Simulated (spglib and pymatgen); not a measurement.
This cell was written in a non-standard basis with a shifted origin.

```yaml
crystal:
  lattice:
    - [-2.74418, 9.68225, -0.94981]
    - [5.55761, 0.79806, 4.27101]
    - [0.99300, 5.11510, -5.84490]
  atoms:
    - { symbol: H, position: [0.85057, 0.80249, 0.05228] }
    - { symbol: H, position: [0.71627, 0.67489, 0.43038] }
    - { symbol: H, position: [0.37457, 0.04109, 0.08998] }
    - { symbol: H, position: [0.97677, 0.78989, 0.77798] }
    - { symbol: H, position: [0.50077, 0.02849, 0.81568] }
    - { symbol: H, position: [0.63507, 0.15609, 0.43758] }
    - { symbol: H, position: [0.40897, 0.35959, 0.28958] }
    - { symbol: H, position: [0.94237, 0.47139, 0.57838] }
    - { symbol: Mn, position: [0.17567, 0.91549, 0.93398] }
    - { symbol: O, position: [0.06297, 0.71729, 0.16568] }
    - { symbol: O, position: [0.89307, 0.34199, 0.63898] }
    - { symbol: O, position: [0.34997, 0.16079, 0.34068] }
    - { symbol: O, position: [0.00597, 0.16009, 0.23018] }
    - { symbol: O, position: [0.00137, 0.67019, 0.52728] }
    - { symbol: O, position: [0.67737, 0.15249, 0.58878] }
    - { symbol: O, position: [0.39387, 0.97299, 0.94528] }
    - { symbol: O, position: [0.34537, 0.67089, 0.63778] }
    - { symbol: O, position: [0.95747, 0.85799, 0.92268] }
    - { symbol: O, position: [0.90437, 0.98479, 0.54798] }
    - { symbol: O, position: [0.67397, 0.67849, 0.27918] }
    - { symbol: O, position: [0.28837, 0.11369, 0.70228] }
    - { symbol: O, position: [0.44697, 0.84619, 0.31998] }
    - { symbol: O, position: [0.59967, 0.16759, 0.34278] }
    - { symbol: O, position: [0.75167, 0.66339, 0.52518] }
    - { symbol: O, position: [0.45827, 0.48899, 0.22898] }
    - { symbol: P, position: [0.41317, 0.08139, 0.43768] }
    - { symbol: P, position: [0.93817, 0.74959, 0.43028] }
    - { symbol: P, position: [0.86847, 0.16479, 0.48908] }
    - { symbol: P, position: [0.48287, 0.66619, 0.37888] }
    - { symbol: Tl, position: [0.95217, 0.30739, 0.94908] }
    - { symbol: Tl, position: [0.39917, 0.52359, 0.91888] }
```

### Question
What is the symmetry of this crystal? Give space group, standard cell and sites.

### Answer
Triclinic, point group -1, Pearson symbol aP31; the primitive cell holds 31 atoms. Sites, in one of the equivalent choices of origin:

Space group P-1 (No. 2); a = 7.0545 Å, b = 7.6673 Å, c = 7.8303 Å, α = 81.42°, β = 73.85°, γ = 85.99°

```tsv
atom	site	symmetry	x	y	z
Mn	1e	-1	0.5000	0.5000	0.0000
Tl	2i	1	0.8919	0.2765	0.2084
H	2i	1	0.0559	0.2667	0.5889
H	2i	1	0.2594	0.0406	0.9630
H	2i	1	0.3744	0.3011	0.3549
H	2i	1	0.3870	0.1749	0.2068
P	2i	1	0.2507	0.8072	0.2479
P	2i	1	0.3341	0.2625	0.7412
O	2i	1	0.2630	0.9983	0.1565
O	2i	1	0.0735	0.7826	0.4224
O	2i	1	0.2554	0.6697	0.1265
O	2i	1	0.5693	0.2287	0.6573
O	2i	1	0.2547	0.3257	0.5810
O	2i	1	0.2479	0.0760	0.8328
O	2i	1	0.6982	0.6127	0.1190
O	2i	1	0.4425	0.2818	0.2295
```

Structure: Materials Project mp-1201959, relaxed with DFT. By spglib and pymatgen, symprec 0.01 Å.
